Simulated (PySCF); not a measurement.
Gas-phase reaction: 2 AlCl + 4 NH2 = AlCl2NH2 + AlH3 + 3 NH

Energies from PySCF, thermal terms from the rigid-rotor harmonic-oscillator model, ideal gas at 1 bar. † marks an energy on the PBE0/def2-TZVP geometry and frequencies; other levels use their own. Open shells (unrestricted): NH2 (multiplicity 2), NH (multiplicity 3); the rest are closed-shell singlets. AlCl2NH2, AlH3: computed as isolated molecules; such fragments, hydroxides, amides, oligomers or adducts are transient or little studied in the gas.

```json
[
 {"level": "BLYP/def2-TZVP†", "ΔH°(298 K), kJ": "___"},
 {"level": "HF/def2-TZVP†", "ΔH°(298 K), kJ": "-118"},
 {"level": "M06-2X/def2-TZVP†", "ΔH°(298 K), kJ": "___"},
 {"level": "PBE/def2-SVP", "ΔH°(298 K), kJ": "100"},
 {"level": "PBE0/def2-QZVP†", "ΔH°(298 K), kJ": "___"},
 {"level": "ωB97M-V/def2-TZVP†", "ΔH°(298 K), kJ": "79"}
]
```

### Question
Some entries are withheld; supply them.

### Answer

- BLYP/def2-TZVP†, ΔH°(298 K), kJ: 133
- M06-2X/def2-TZVP†, ΔH°(298 K), kJ: 69
- PBE0/def2-QZVP†, ΔH°(298 K), kJ: 91
